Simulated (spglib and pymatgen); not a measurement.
# CuH₈(BrO₂)₂: a form to analyse

An unreduced description of a crystal follows.

```xyz
30
Lattice="-9.6819 3.4771 9.9523 -2.0113 -3.0589 -6.5645 -0.6405 -3.7048 1.9226" Properties=species:S:1:pos:R:3 pbc="T T T"
Br    -2.4010    -1.6637     1.6659
Br    -4.0954    -3.9880    -0.9574
Br    -7.9488    -0.7476     7.2419
Br    -8.2294    -1.4271     3.4189
Cu    -7.7689     0.7651     4.3691
Cu    -2.9279    -0.9735    -0.6070
H    -10.5391    -1.5114     6.2443
H    -10.2492     0.7549     4.9247
H    -10.2273     2.3651     8.4708
H     -7.2211    -1.6923     1.2869
H     -8.9571    -0.4823     9.3740
H     -5.3105    -0.8349     0.2675
H     -0.8143    -2.4263    -0.6121
H     -1.5812    -2.8987    -2.9737
H    -11.0888    -3.0413     4.3088
H     -5.2886     0.7752     3.8136
H     -7.1007    -2.1923    -0.2124
H     -5.6821    -3.2254     1.3206
H     -2.4940    -3.6040    -4.0608
H     -4.0024    -2.0477     4.7694
H     -5.6391    -0.6633     4.4166
H     -4.9152    -2.7530     3.6823
O     -5.8208     0.3200     4.5339
O    -10.3575    -2.4946     6.1270
O     -9.6073    -0.2125    10.0740
O     -1.2389    -1.8125    -1.2878
O     -4.9454    -2.2233     4.5136
O    -11.2329     0.0486     6.1473
O     -6.5709    -1.9621     0.5869
O     -5.2575    -3.8392     1.9963
```

Find the space group, the conventional cell and the occupied Wyckoff positions.

Monoclinic, point group 2/m, Pearson symbol mP30; the primitive cell holds 30 atoms. Sites, in one of the equivalent choices of origin:

Space group P2₁/c (No. 14); a = 4.2228 Å, b = 7.5163 Å, c = 12.1813 Å, α = γ = 90.00°, β = 104.01°

| atom | site | symmetry | x | y | z |
|---|---|---|---|---|---|
| Cu | 2a | -1 | 0.0000 | 0.0000 | 0.0000 |
| H | 4e | 1 | 0.0061 | 0.4757 | 0.2924 |
| H | 4e | 1 | 0.6339 | 0.4960 | 0.2985 |
| H | 4e | 1 | 0.2578 | 0.4717 | 0.1421 |
| H | 4e | 1 | 0.2253 | 0.6687 | 0.1845 |
| Br | 4e | 1 | 0.3863 | 0.2455 | 0.0240 |
| O | 4e | 1 | 0.1548 | 0.9356 | 0.1640 |
| O | 4e | 1 | 0.2628 | 0.5445 | 0.2105 |

The structure is the DFT-relaxed one (GGA, GGA+U or r2SCAN) of Materials Project entry mp-1193617. By spglib and pymatgen, symprec 0.01 Å.
